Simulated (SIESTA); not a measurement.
A relaxation of cell and atoms of BaAlGeH (P3m1, 4 atoms in the cell) with SIESTA.

Level of theory: SIESTA with LDA PW92, numerical atomic orbitals DZP, PseudoDojo LDA standard norm-conserving potentials (rewritten from UPF to PSML).

```xyz
4
Lattice="4.4007 0.0000 0.0000 -2.2004 3.8111 0.0000 0.0000 0.0000 5.2721" Properties=species:S:1:pos:R:3 pbc="T T T"
Ba     0.0000     2.5408     0.5220
Al     0.0000     0.0000     3.3813
Ge     2.2004     1.2704     2.9141
H      0.0000     0.0000     5.1292
```

Reference input (self-consistent single point, DFT, LDA PW92, numerical atomic orbitals DZP, PseudoDojo LDA standard norm-conserving potentials (rewritten from UPF to PSML)): XC.functional = LDA; XC.authors = PW92; potentials = PseudoDojo LDA standard; PAO.BasisSize = DZP; PAO.EnergyShift = 0.01 Ry; MeshCutoff = 400 Ry; kgrid.MonkhorstPack = 5 5 3; OccupationFunction = FD; ElectronicTemperature = 0.01 eV; MaxSCFIterations = 150; SCF.Mixer.Method = Pulay; SCF.Mixer.Weight = 0.1. This run's input differs from it in these lines:

```diff
@@ -45,2 +45,7 @@
 Diag.ParallelOverK           true
+MD.TypeOfRun                 CG
+MD.Steps                     40
+MD.MaxForceTol               0.02 eV/Ang
+MD.VariableCell              true
+MD.MaxStressTol              0.05 GPa
 WriteForces                  true
```

The program printed (abridged):

```
        iscf     Eharris(eV)        E_KS(eV)     FreeEng(eV)     dDmax    Ef(eV) dHmax(eV)
   scf:    1    -3265.364126    -3270.801710    -3270.801710  1.621126 -4.786384  3.501703
   scf:    2    -3271.079365    -3270.942988    -3270.942988  0.031515 -5.002392  2.926892
   scf:    3    -3271.486998    -3271.271128    -3271.271128  0.171774 -4.237645  0.590948
   scf:    4    -3271.280974    -3271.278250    -3271.278250  0.021528 -4.433294  0.132770
   scf:    5    -3271.278979    -3271.278656    -3271.278656  0.003655 -4.437814  0.148094
   [... 3 lines left out ...]
   scf:    9    -3271.279036    -3271.279035    -3271.279035  0.000307 -4.461711  0.000429
   scf:   10    -3271.279035    -3271.279035    -3271.279035  0.000012 -4.461679  0.000362
   scf:   11    -3271.279035    -3271.279035    -3271.279035  0.000058 -4.461561  0.000128
   scf:   12    -3271.279035    -3271.279035    -3271.279035  0.000003 -4.461545  0.000113
SCF Convergence by DM+H criterion
max |DM_out - DM_in|         :     0.0000033241
max |H_out - H_in|      (eV) :     0.0001131433
SCF cycle converged after 12 iterations

Using DM_out to compute the final energy and forces

siesta: E_KS(eV) =            -3271.2790

siesta: E_KS - E_eggbox =     -3271.2790

siesta: Atomic forces (eV/Ang):
     1    0.000013   -0.000007    0.048960
     2    0.000010   -0.000006   -0.161216
     3   -0.000020    0.000012    0.127684
     4   -0.000004    0.000002   -0.018167
   Tot   -0.000001    0.000001   -0.002739
   Max    0.161216
   Res    0.061251    sqrt( Sum f_i^2 / 3N )
   Max    0.161216    constrained

Stress tensor Voigt[x,y,z,yz,xz,xy] (kbar):       18.71       18.71       20.35       -0.00       -0.00        0.00
(Free)E + p*V (eV/cell)    -3272.3418
   [... lines left out ...]
siesta: Pressure (static):        -19.25738532  kBar
siesta: Pressure (total):        -19.25738532  kBar
No target stress found, assuming hydrostatic MD.TargetPressure.
Target stress (kBar)
outcell: Cell volume (Ang**3)        :     84.9685
        iscf     Eharris(eV)        E_KS(eV)     FreeEng(eV)     dDmax    Ef(eV) dHmax(eV)
siesta: Pressure (static):         -0.23097289  kBar
siesta: Pressure (total):         -0.23097289  kBar
outcell: Cell volume (Ang**3)        :     84.9685
siesta: FreeEng =     -3271.306232
   [... lines left out ...]
siesta:     0.000167   -0.000008    0.000007
siesta:    -0.000008    0.000158   -0.000004
siesta:     0.000007   -0.000004    0.000108

siesta: Cell volume =         84.968547 Ang**3

siesta: Pressure (static):
siesta:                Solid            Molecule  Units
siesta:          -0.00000157         -0.00000203  Ry/Bohr**3
siesta:          -0.00014416         -0.00018652  eV/Ang**3
siesta:          -0.23097289         -0.29884056  kBar
```

The run converged. 

Summary of the result:
* **Free energy E − TS**: -3271.3062 eV
* **Top of the valence band (on the code's own zero)**: -5.28 eV
* **Gap on the k-point mesh**: 1.41 eV
* **Pressure**: -0.02 GPa
* **Largest force (vector length)**: 0.005 eV/Å
* **Final cell**: a = 4.3608 Å, b = 4.3608 Å, c = 5.1594 Å, α = 90.00°, β = 90.00°, γ = 120.00°
* **Final volume per atom**: 21.24 Å³
* **Relaxation steps**: 11

The starting cell comes from a database of computed structures (which also holds hypothetical and non-ambient phases and stackings), without a prior relaxation at this level. Its lattice was rescaled by a random factor within 2.5 % of one. Values carry the incompleteness of an atom-centred basis. The basis of the alkali or alkaline-earth atoms may lack their empty d shell, which can raise the gap.

Cost on one core of a shared machine: roughly 2 min.
